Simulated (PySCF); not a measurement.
Gas-phase reaction: HgI₂ + H₂ → Hg + 2 HI

Computed with PySCF and rigid-rotor harmonic-oscillator thermochemistry at 1 bar. † marks an energy on the PBE0/def2-TZVP geometry and frequencies; other levels use their own. MP2 and CCSD(T) freeze the core. All species are closed-shell singlets. B3LYP is the form with VWN-RPA correlation. Hg, I: scalar-relativistic def2 core potential, no spin-orbit coupling. MP2 isn't extrapolated to the basis-set limit. CCSD(T) isn't extrapolated to the basis-set limit.

```json
[
 {"level": "B3LYP/def2-TZVP†", "ΔH°(298 K), kJ": "88"},
 {"level": "BLYP/def2-TZVP†", "ΔH°(298 K), kJ": "73"},
 {"level": "CCSD(T)/def2-SVP†", "ΔH°(298 K), kJ": "…"},
 {"level": "M06-2X/def2-TZVP†", "ΔH°(298 K), kJ": "…"},
 {"level": "MP2/def2-TZVPP†", "ΔH°(298 K), kJ": "100"},
 {"level": "PBE/def2-TZVP†", "ΔH°(298 K), kJ": "…"},
 {"level": "PBE0/def2-QZVP†", "ΔH°(298 K), kJ": "…"},
 {"level": "PBE0/def2-TZVP", "ΔH°(298 K), kJ": "116"}
]
```

Problem. Complete the blanks.

Solution. 
- CCSD(T)/def2-SVP†, ΔH°(298 K), kJ: 62
- M06-2X/def2-TZVP†, ΔH°(298 K), kJ: 124
- PBE/def2-TZVP†, ΔH°(298 K), kJ: 103
- PBE0/def2-QZVP†, ΔH°(298 K), kJ: 120
